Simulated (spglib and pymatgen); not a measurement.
Space group C2/c (No. 15); a = 15.8844 Å, b = 6.2352 Å, c = 10.6896 Å, α = γ = 90.00°, β = 102.94°

| atom | site | symmetry | x | y | z |
|---|---|---|---|---|---|
| Rb | 8f | 1 | 0.1920 | 0.2708 | 0.1522 |
| Rb | 4e | 2 | 0.0000 | 0.2466 | 0.7500 |
| H | 4a | -1 | 0.0000 | 0.0000 | 0.0000 |
| Se | 8f | 1 | 0.1161 | 0.2220 | 0.4633 |
| O | 8f | 1 | 0.1254 | 0.4495 | 0.3870 |
| O | 8f | 1 | 0.3450 | 0.2591 | 0.3788 |
| O | 8f | 1 | 0.1572 | 0.0128 | 0.4005 |
| O | 8f | 1 | 0.0065 | 0.1682 | 0.4438 |

Primitive lattice vectors (Å):
```
 7.9422  -3.1176   0.0000
 7.9422   3.1176   0.0000
-2.3932   0.0000  10.4182
```

### Question
Give the reciprocal lattice vectors (with 2π) and the volume of the Brillouin zone.

### Answer
rows in 1/Å:
```
 0.3956  -1.0077   0.0909
 0.3956   1.0077   0.0909
 0.0000   0.0000   0.6031
```

Zone volume 0.4808 Å⁻³.

### Question
Reduce the Γ-centred 8×8×5 Monkhorst–Pack mesh by symmetry and time reversal: how many points are left?

### Answer
93 of 320.

Coordinates from mp-23897 of the Materials Project (computed, not measured). By spglib and pymatgen, symprec 0.01 Å.
